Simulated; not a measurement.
# Mg2AsCl: complex band structure, part 2 of 2

Aim: relax a made-up compound, Mg2AsCl, and see how good a tunnel barrier it would be. It is built by putting As for N, Cl for F in the Mg2NF structure of space group I4_1/amd, with the volume rescaled by atomic radii. The parent structure comes from the Materials Project.

r2SCAN DFT, plane waves, PAW files (the session's first sound run).

So far, gap on path (eV): step 3 (band edges) 2.21.

The structure was built from a prototype and need not be the compound's stable phase.

## (6) Complex bands, plane (001)

The same for the (001) plane, at (0, 0), (0.2135, 0.2135) and (0.5, 0), to see how the decay depends on direction.

Contents of input.yaml:

```yaml
crystal:
  lattice:
    - [5.188158259, 0.0, 0.0]
    - [0.0, 5.188158259, 0.0]
    - [2.594079129, 2.594079129, 6.488730843]
  atoms:
    - { symbol: Mg, position: [0.7957200717, 0.7957200717, 0.4085598566] }
    - { symbol: Mg, position: [0.5457200717, 0.0457200717, 0.9085598566] }
    - { symbol: Mg, position: [0.9542799283, 0.4542799283, 0.0914401434] }
    - { symbol: Mg, position: [0.2042799283, 0.2042799283, 0.5914401434] }
    - { symbol: As, position: [0.0, 0.0, 0.0] }
    - { symbol: As, position: [0.75, 0.25, 0.5] }
    - { symbol: Cl, position: [0.5, 0.5, 0.0] }
    - { symbol: Cl, position: [0.25, 0.75, 0.5] }
kpoints:
  mp_grid: { grid: [6, 6, 6] }
scf:
  occupations: { method: fixed }
hamiltonian:
  xc: r2scan
output:
  eigenvalues: true
  transmission:
    leads: [[0, 0]]
    kpoints: [[0.0, 0.0], [0.2135, 0.2135], [0.5, 0.0]]
    e_range: [-1.0, 3.21]
    de: 0.11
```

Launch:

```sh
> dft run input.yaml --threads 2 --pin off --max-ram 4096MiB --backend cpu --events-out ev --progress --plain --runs-dir out
```

Run time: 89 s. Hardware: 2 threads of Arm Neoverse V2, shared host; peak memory 1.3 GiB; 2.8 min of CPU time.

This step gave:

```yaml
decay_constant_at_the_filling_level_zone_centre: 0.2178 Å⁻¹
decay_constant_at_the_filling_level_slowest_listed_point: 0.2178 Å⁻¹
```

K parallel (0, 0); values up to 1.5 1/Å, a degenerate pair printed once or twice; energies at which all values exceed this have no row. The Im kz of the slowest decaying states by energy, zero at the highest filled level on the SCF mesh:

```csv
energy (eV),decay 1 (Å⁻¹),decay 2 (Å⁻¹),decay 3 (Å⁻¹),decay 4 (Å⁻¹)
-1.00,0.396,0.486,0.923,1.30
-0.78,0.433,0.480,0.902,1.28
-0.56,0.414,0.473,0.880,1.25
-0.34,0.463,0.471,0.858,1.23
-0.12,0.0712,0.231,0.452,0.575
-0.01,0.110,0.285,0.445,0.603
0.10,0.136,0.317,0.438,0.626
0.21,0.155,0.338,0.431,0.644
0.43,0.182,0.365,0.414,0.673
0.65,0.201,0.380,0.395,0.694
0.87,0.212,0.373,0.387,0.710
1.09,0.218,0.348,0.389,0.691
1.31,0.219,0.319,0.388,0.661
1.53,0.216,0.284,0.383,0.629
1.75,0.208,0.240,0.376,0.595
1.97,0.181,0.196,0.366,0.559
2.08,0.140,0.187,0.360,0.540
2.30,0.165,0.346,0.499,0.745
2.52,0.131,0.329,0.453,0.744
2.74,0.0679,0.310,0.403,0.742
2.96,0.287,0.347,0.738,0.797
3.18,0.0286,0.260,0.291,0.734
```

K parallel (0.2135, 0.2135); values up to 1.5 1/Å, a degenerate pair printed once or twice; energies at which all values exceed this have no row. Table of Im kz of the slowest decaying states by energy, zero at the highest filled level on the SCF mesh:

```csv
energy (eV),decay 1 (Å⁻¹),decay 2 (Å⁻¹),decay 3 (Å⁻¹),decay 4 (Å⁻¹)
-1.00,0.387,0.728,0.750,1.10
-0.78,0.0293,0.361,0.725,0.737
-0.56,0.337,0.718,0.722,1.06
-0.34,0.354,0.707,0.709,1.03
-0.12,0.260,0.375,0.690,0.695
-0.01,0.331,0.384,0.682,0.685
0.10,0.0987,0.389,0.392,0.673
0.21,0.149,0.398,0.444,0.659
0.43,0.212,0.407,0.593,0.600
0.65,0.256,0.412,0.553,0.625
0.87,0.291,0.414,0.533,0.604
1.09,0.320,0.413,0.516,0.580
1.31,0.347,0.408,0.501,0.554
1.53,0.375,0.401,0.484,0.522
1.75,0.391,0.416,0.467,0.474
1.97,0.377,0.439,0.447,0.746
2.08,0.369,0.436,0.436,0.732
2.30,0.350,0.414,0.428,0.701
2.52,0.326,0.388,0.419,0.668
2.74,0.296,0.359,0.408,0.633
2.96,0.259,0.325,0.396,0.594
3.18,0.208,0.283,0.381,0.552
```

K parallel (0.5, 0); values up to 1.5 1/Å, a degenerate pair printed once or twice; energies at which all values exceed this have no row. Table of Im kz of the slowest decaying states by energy, zero at the highest filled level on the SCF mesh:

```csv
energy (eV),decay 1 (Å⁻¹),decay 2 (Å⁻¹),decay 3 (Å⁻¹),decay 4 (Å⁻¹)
-1.00,0.353,0.448,0.964,-
-0.67,0.280,0.387,0.578,0.979
-0.45,0.175,0.452,0.588,0.977
-0.12,0.272,0.499,0.591,0.964
-0.01,0.302,0.509,0.590,0.958
0.21,0.342,0.525,0.588,0.944
0.54,0.381,0.539,0.582,0.919
0.76,0.398,0.544,0.578,0.900
1.09,0.416,0.547,0.571,0.867
1.42,0.427,0.545,0.565,0.828
1.64,0.430,0.542,0.562,0.799
1.97,0.430,0.533,0.562,0.748
2.30,0.424,0.521,0.572,0.682
2.63,0.412,0.506,0.594,0.598
2.85,0.402,0.493,0.527,0.620
3.18,0.380,0.433,0.472,0.639
```

At the listed wavevectors the last open channel is at -0.01 eV and the next at +2.30 eV on the grid. At +1.09 eV, the grid energy nearest the filling level (the middle of the gap on the SCF mesh), the slowest state at the listed wavevectors decays with κ = 0.218 Å⁻¹, its amplitude falling by e over 4.6 Å; the first such run, plane (110), gave 0.195 Å⁻¹.

## (7) Band edges at another level, cutoff 420 eV

This step: PBEsol DFT, plane waves, PAW files.

The edges again with PBEsol, at the same atoms. Against that run the cutoff is 420 eV against 500.

Contents of input.yaml:

```yaml
crystal:
  lattice:
    - [-2.5940791293, 2.5940791293, 6.4887308428]
    - [2.5940791293, -2.5940791293, 6.4887308428]
    - [2.5940791293, 2.5940791293, -6.4887308428]
  atoms:
    - { symbol: Mg, position: [0.2042799283, 0.2042799283, 0.0] }
    - { symbol: Mg, position: [0.9542799283, 0.4542799283, 0.5] }
    - { symbol: Mg, position: [0.5457200717, 0.0457200717, 0.5] }
    - { symbol: Mg, position: [0.7957200717, 0.7957200717, 0.0] }
    - { symbol: As, position: [0.0, 0.0, 0.0] }
    - { symbol: As, position: [0.75, 0.25, 0.5] }
    - { symbol: Cl, position: [0.5, 0.5, 0.0] }
    - { symbol: Cl, position: [0.25, 0.75, 0.5] }
kpoints:
  mp_grid: { grid: [8, 8, 8] }
  band_path: { path: [VBM, CBM], npoints: 30 }
scf:
  occupations: { method: fixed }
hamiltonian:
  xc: pbesol
output:
  eigenvalues: true
```

Wall time 34 s (2 threads); peak memory 0.62 GiB; 68 s of CPU time.

This step gave:

* free energy: -19404.1164 eV
* Fermi energy: 5.869 eV
* gap on the k-mesh: 1.638 eV
* gap on path: 1.625 eV, by band count; negative where bands overlap
* direct gap on path: 1.865 eV
* edge places on path: 0, 0.5983 1/A along the path

The electronic bands at the labelled points (eV, zero at the Fermi level (highest filled level under fixed occupations); v1 is the highest filled band, c1 the lowest empty one):

```csv
point,v4,v3,v2,v1,c1,c2,c3,c4
VBM,-1.60,-1.37,-0.25,0.01,3.53,3.53,3.58,3.69
halfway,-1.44,-0.74,-0.44,-0.32,2.34,2.39,3.13,3.26
CBM,-1.06,-1.06,-0.23,-0.23,1.64,1.65,3.29,3.31
```

The searched edges give 1.63 eV, against 1.64 eV on the mesh.

## (8) Complex bands at another level, cutoff 420 eV

This step: PBEsol DFT, plane waves, PAW files; complex bands by layer matching along the plane's normal.

The complex bands at that level, over its own gap, at (0, 0) and (0.4818, 0.4818).

Contents of input.yaml:

```yaml
crystal:
  lattice:
    - [7.454000336, 0.0, 0.0]
    - [3.842921063, 6.387024246, 0.0]
    - [1.805539637, -3.193512123, 3.668581887]
  atoms:
    - { symbol: Mg, position: [0.2042799283, 0.2042799283, 0.0] }
    - { symbol: Mg, position: [0.4542799283, 0.4542799283, 0.5] }
    - { symbol: Mg, position: [0.0457200717, 0.0457200717, 0.5] }
    - { symbol: Mg, position: [0.7957200717, 0.7957200717, 0.0] }
    - { symbol: As, position: [0.0, 0.0, 0.0] }
    - { symbol: As, position: [0.25, 0.25, 0.5] }
    - { symbol: Cl, position: [0.5, 0.5, 0.0] }
    - { symbol: Cl, position: [0.75, 0.75, 0.5] }
kpoints:
  mp_grid: { grid: [6, 6, 6] }
scf:
  occupations: { method: fixed }
hamiltonian:
  xc: pbesol
output:
  eigenvalues: true
  transmission:
    leads: [[0, 0]]
    kpoints: [[0.0, 0.0], [0.4818, 0.4818]]
    e_range: [-1.0, 2.63]
    de: 0.07
```

Wall time 2.9 min (2 threads); peak memory 1.4 GiB.

Numbers from this step:

```yaml
fermi_energy: 5.852 eV
gap_on_the_k_mesh: 1.656 eV
level_to_which_the_leads_are_filled: 0.8278 eV from the Fermi level
decay_constant_at_the_filling_level_zone_centre: 0.1564 Å⁻¹
decay_constant_at_the_filling_level_slowest_listed_point: 0.1564 Å⁻¹
```

K parallel (0, 0); values up to 1.5 1/Å, a degenerate pair printed once or twice; energies at which all values exceed this have no row. The Im kz of the slowest decaying states by energy, zero at the highest filled level on the SCF mesh:

```csv
energy (eV),decay 1 (Å⁻¹),decay 2 (Å⁻¹),decay 3 (Å⁻¹),decay 4 (Å⁻¹)
-1.00,0.0865,0.157,0.406,0.435
-0.86,0.122,0.192,0.405,0.416
-0.72,0.0931,0.145,0.199,0.391
-0.58,0.136,0.163,0.190,0.354
-0.44,0.162,0.165,0.176,0.290
-0.30,0.0148,0.102,0.187,0.187
-0.16,0.0771,0.196,0.204,0.381
-0.02,0.104,0.202,0.218,0.459
0.12,0.122,0.151,0.207,0.230
0.26,0.135,0.211,0.222,0.240
0.40,0.144,0.213,0.248,0.265
0.54,0.151,0.215,0.254,0.296
0.68,0.155,0.214,0.259,0.319
0.89,0.156,0.212,0.264,0.345
1.03,0.155,0.209,0.266,0.358
1.17,0.151,0.205,0.267,0.367
1.31,0.145,0.199,0.267,0.373
1.45,0.136,0.192,0.265,0.376
1.59,0.123,0.183,0.263,0.376
1.73,0.106,0.172,0.259,0.371
1.87,0.0795,0.158,0.253,0.334
2.01,0.0251,0.141,0.246,0.298
2.15,0.118,0.236,0.261,0.347
2.29,0.0838,0.219,0.224,0.333
2.43,0.170,0.209,0.315,0.541
2.57,0.0994,0.189,0.291,0.539
```

K parallel (0.4818, 0.4818); values up to 1.5 1/Å, a degenerate pair printed once or twice; energies at which all values exceed this have no row. Im kz of the slowest decaying states against energy, zero at the highest filled level on the SCF mesh:

```csv
energy (eV),decay 1 (Å⁻¹),decay 2 (Å⁻¹),decay 3 (Å⁻¹),decay 4 (Å⁻¹)
-1.00,0.0935,0.133,0.337,0.379
-0.79,0.187,0.193,0.229,0.231
-0.65,0.0868,0.134,0.222,0.255
-0.44,0.250,0.275,0.446,0.463
-0.30,0.261,0.283,0.452,0.476
-0.09,0.116,0.119,0.123,0.271
-0.02,0.143,0.143,0.148,0.272
0.05,0.161,0.163,0.167,0.273
0.26,0.197,0.202,0.206,0.270
0.40,0.212,0.216,0.225,0.264
0.61,0.227,0.230,0.247,0.252
0.82,0.231,0.236,0.241,0.242
0.96,0.216,0.222,0.242,0.245
1.17,0.186,0.191,0.246,0.248
1.31,0.159,0.164,0.246,0.248
1.52,0.101,0.107,0.246,0.247
1.66,0.0148,0.244,0.245,0.286
1.87,0.240,0.240,0.283,0.383
2.01,0.235,0.236,0.279,0.371
2.22,0.227,0.227,0.266,0.353
2.36,0.219,0.219,0.252,0.342
2.57,0.204,0.205,0.220,0.328
```

At the listed wavevectors the last open channel is at -0.02 eV and the next at +1.66 eV on the grid. At +0.82 eV, the grid energy nearest the filling level (the middle of the gap on the SCF mesh), the slowest state at the listed wavevectors decays with κ = 0.156 Å⁻¹, its amplitude falling by e over 6.4 Å; the first such run, plane (110), gave 0.195 Å⁻¹.

## (9) The same cell, other settings: output.transmission.temperature = 400.0

This step: r2SCAN DFT, plane waves, PAW files; complex bands by layer matching along the plane's normal; changed: output.transmission.temperature = 400.0.

This run repeats an earlier one, its twin (the complex run, plane (110)), with one setting changed (output.transmission.temperature; files written aside). It is meant to test how the leads' temperature enters. Where the input is shown as a difference, that is against the step before, not the twin.

Edit input.yaml of step 8 so:

```diff
@@ -19,3 +19,3 @@
 hamiltonian:
-  xc: pbesol
+  xc: r2scan
 output:
@@ -24,4 +24,5 @@
     leads: [[0, 0]]
-    kpoints: [[0.0, 0.0], [0.4818, 0.4818]]
-    e_range: [-1.0, 2.63]
-    de: 0.07
+    kpoints: [[0.0, 0.0], [0.4844, 0.4844]]
+    e_range: [-1.0, 3.21]
+    de: 0.08
+    temperature: 400.0
```

Elapsed: 4 min, on 2 threads; peak memory 2.5 GiB; 7.9 min of CPU time.

This step gave:

| Quantity | Value |
| --- | --- |
| free energy | -19611.7767 eV |
| Fermi energy | 5.770 eV |
| gap on the k-mesh | 2.234 eV |
| level to which the leads are filled | 1.117 eV from the Fermi level |
| decay constant at the filling level, zone centre | 0.1951 Å⁻¹ |
| decay constant at the filling level, slowest listed point | 0.1951 Å⁻¹ |

K parallel (0, 0); values up to 1.5 1/Å, a degenerate pair printed once or twice; energies at which all values exceed this have no row. Im kz of the slowest decaying states against energy, zero at the highest filled level on the SCF mesh:

```csv
energy (eV),decay 1 (Å⁻¹),decay 2 (Å⁻¹),decay 3 (Å⁻¹),decay 4 (Å⁻¹)
-1.00,0.108,0.183,0.422,0.437
-0.76,0.0993,0.156,0.218,0.400
-0.60,0.148,0.178,0.212,0.358
-0.36,0.139,0.163,0.193,0.201
-0.20,0.0389,0.0843,0.212,0.214
-0.04,0.119,0.221,0.231,0.487
0.04,0.0786,0.131,0.225,0.238
0.28,0.159,0.234,0.243,0.257
0.44,0.171,0.238,0.266,0.290
0.68,0.184,0.242,0.277,0.337
0.84,0.190,0.243,0.283,0.359
1.08,0.195,0.242,0.288,0.384
1.32,0.196,0.239,0.291,0.400
1.48,0.194,0.235,0.292,0.406
1.72,0.187,0.227,0.291,0.409
1.88,0.180,0.220,0.288,0.407
2.12,0.164,0.207,0.282,0.378
2.36,0.140,0.188,0.273,0.325
2.52,0.116,0.173,0.264,0.288
2.76,0.0499,0.140,0.227,0.247
2.92,0.108,0.175,0.231,0.328
3.16,0.0135,0.196,0.285,0.549
```

K parallel (0.4844, 0.4844); values up to 1.5 1/Å, a degenerate pair printed once or twice; energies at which all values exceed this have no row. The Im kz of the slowest decaying states by energy, zero at the highest filled level on the SCF mesh:

```csv
energy (eV),decay 1 (Å⁻¹),decay 2 (Å⁻¹),decay 3 (Å⁻¹),decay 4 (Å⁻¹)
-1.00,0.157,0.212,0.355,0.381
-0.84,0.190,0.216,0.257,0.257
-0.68,0.115,0.149,0.250,0.283
-0.52,0.274,0.301,0.472,0.474
-0.36,0.292,0.314,0.480,0.492
-0.20,0.0634,0.0735,0.0763,0.304
-0.04,0.149,0.153,0.157,0.312
0.20,0.203,0.207,0.207,0.317
0.36,0.223,0.226,0.232,0.316
0.52,0.237,0.240,0.250,0.312
0.68,0.248,0.250,0.265,0.306
0.84,0.256,0.257,0.277,0.297
1.00,0.261,0.262,0.286,0.286
1.16,0.263,0.266,0.275,0.276
1.32,0.253,0.259,0.268,0.272
1.48,0.234,0.239,0.270,0.272
1.64,0.212,0.216,0.271,0.272
1.80,0.183,0.187,0.270,0.271
1.96,0.148,0.151,0.268,0.269
2.20,0.0516,0.0576,0.264,0.265
2.36,0.260,0.260,0.303,0.400
2.52,0.255,0.255,0.297,0.387
2.68,0.249,0.249,0.287,0.374
2.84,0.241,0.242,0.273,0.361
3.00,0.233,0.234,0.252,0.350
3.16,0.223,0.223,0.224,0.340
```

The temperature enters the conductance and not T(E) itself. No conductance was computed here for it to change.

## (10) A repeat with changed settings

This step: r2SCAN DFT, plane waves, PAW files; complex bands by layer matching along the plane's normal; changed: output.transmission.e_range = [-0.1, 0.1], output.transmission.de = 0.1.

This run repeats an earlier one, its twin (the complex run, plane (110)), with two settings changed (output.transmission.e_range, output.transmission.de; files written aside). It is meant to test what the energy window and step decide. Where the input is shown as a difference, that is against the step before, not the twin.

Edit input.yaml of step 9 so:

```diff
@@ -25,4 +25,3 @@
     kpoints: [[0.0, 0.0], [0.4844, 0.4844]]
-    e_range: [-1.0, 3.21]
-    de: 0.08
-    temperature: 400.0
+    e_range: [-0.1, 0.1]
+    de: 0.1
```

Elapsed: 53 s, on 2 threads; peak memory 2.1 GiB; 1.7 min of CPU time.

K parallel (0, 0); values up to 1.5 1/Å, a degenerate pair printed once or twice; energies at which all values exceed this have no row. Table of Im kz of the slowest decaying states by energy, zero at the highest filled level on the SCF mesh:

```csv
energy (eV),decay 1 (Å⁻¹),decay 2 (Å⁻¹),decay 3 (Å⁻¹),decay 4 (Å⁻¹)
-0.1000,0.108,0.218,0.225,0.477
0.0000,0.125,0.223,0.235,0.493
0.1000,0.139,0.149,0.228,0.243
```

K parallel (0, 0). The Re kz of states that move upwards by energy, zero at the highest filled level on the SCF mesh:

```csv
energy (eV),channel 1 (Å⁻¹),channel 2 (Å⁻¹)
-0.1000,-0.589,0.158
0.0000,-0.441,0.286
0.1000,-,-
```

K parallel (0.4844, 0.4844); values up to 1.5 1/Å, a degenerate pair printed once or twice; energies at which all values exceed this have no row. Im kz of the slowest decaying states against energy, zero at the highest filled level on the SCF mesh:

```csv
energy (eV),decay 1 (Å⁻¹),decay 2 (Å⁻¹),decay 3 (Å⁻¹),decay 4 (Å⁻¹)
-0.1000,0.126,0.132,0.136,0.310
0.0000,0.162,0.164,0.169,0.314
0.1000,0.186,0.187,0.191,0.316
```

## (11) Outcome

| Property | Result |
| --- | --- |
| band gap | 2.21 eV |
| least decay constant at mid-gap, normal to (110) | 0.195 Å⁻¹ |
| least decay constant at mid-gap, normal to (001) | 0.218 Å⁻¹ |
| least decay constant on a mesh, normal to (110) | 0.195 Å⁻¹ |
| least decay constant, PBEsol | 0.156 Å⁻¹ |

**Reading.** With r2SCAN, the slowest decay at the wavevectors tried is κ = 0.195 Å⁻¹, normal to (110). Through such a film the transmission near mid-gap falls as exp(−2κd), a factor of ten every 5.9 Å. The directions tried decay at nearly the same rate. A free electron under a barrier of half the gap would need a mass of 0.13 mₑ to decay at this rate. With PBEsol the gap goes from 2.21 to 1.63 eV and the decay constant, over the first 2 listed wavevectors (which shift with the band edges), from 0.195 to 0.156 Å⁻¹. The compound is made up by substitution; its stability against other phases and against distortions of the cell's symmetry was not tested. r2SCAN still narrows gaps, if less than LDA and GGA do, so real decay constants are likely larger.

[Logs are printed without paths, hosts, clocks, repeated set-up lines and the standing remarks that a program may print on its own settings, such as how far it seeks lower states.]

[Hosts, paths, dates, database ids (printed as entryN), source tags and the programs' standing remarks are cut or masked in the printed files.]

[New means built here by substitution; the compound itself may be known and measured.]
